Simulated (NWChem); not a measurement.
System: CH₅NO₂Si₂; SMILES O=C=N[SiH2][SiH2]O

```xyz
11

O      0.9078     3.3439     0.1490
C      0.2842     2.3608     0.0406
N     -0.3482     1.3511    -0.0677
Si    -1.2647    -0.1110    -0.2247
Si     0.1171    -1.9034     0.4267
O      1.4751    -1.9760    -0.5435
H     -1.6930    -0.2322    -1.6503
H     -2.4841    -0.0002     0.6327
H      0.4636    -1.7310     1.8749
H     -0.5973    -3.1982     0.2469
H      2.0462    -1.2021    -0.5462
```
Atoms are numbered in this order, from 1.

Program: NWChem. Coordinates come from a PBE0/def2-SVP optimisation. B3LYP is NWChem's, with the RPA form of VWN correlation. Total energies compare along this basis series because the functional is fixed.

```tsv
level	basis functions	energy (Ha)	highest occupied level (eV)	orbital gap (eV)	dipole (D)	relative time
B3LYP/def2-SVP	117	-825.0402	-7.44	6.79	1.12	1
B3LYP/def2-SVPD	174	-825.0689	-7.67	6.55	1.46	3
B3LYP/def2-TZVP	228	-825.5478	-7.61	6.53	1.26	5
B3LYP/def2-TZVPP	278	-825.5504	-7.61	6.53	1.29	8
```

The last column is a rough cost ratio, cheapest run = 1.
